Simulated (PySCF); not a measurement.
Ligands exchanged one at a time, Sn Br-C2H5. Gas-phase values, no solvent. One relaxed conformer stands for each flexible species; it need not be the lowest. Strings in code marks are SMILES.

All values below come from PBE-D3(BJ)/def2-TZVP // B3LYP-D3(BJ)/def2-SVP in PySCF 2.14.0. Excitations are Tamm–Dancoff values on a coarser integration grid. The basis has no diffuse functions, so Rydberg states are missing or too high.

```
species                                                            S1 excitation (TDA) (eV)  S1–T1 gap (TDA) (eV)  S1 oscillator strength
-----------------------------------------------------------------  ------------------------  --------------------  ----------------------
0 of 4 Br replaced by C2H5                                                             3.17                     –                   0.000
1 of 4 Br replaced by C2H5                                                             3.78                  0.30                   0.000
2 of 4 Br replaced by C2H5                                                             4.67                  0.63                   0.069
4 of 4 Br replaced by C2H5 (`[CH2](C)[Sn]([CH2]C)([CH2]C)[CH2]C`)                (withheld)                  0.31              (withheld)
```

Task: Some entries are withheld; supply them.

Result: 
- 4 of 4 Br replaced by C2H5 (`[CH2](C)[Sn]([CH2]C)([CH2]C)[CH2]C`), S1 excitation (TDA) (eV): 5.70
- 4 of 4 Br replaced by C2H5 (`[CH2](C)[Sn]([CH2]C)([CH2]C)[CH2]C`), S1 oscillator strength: 0.021
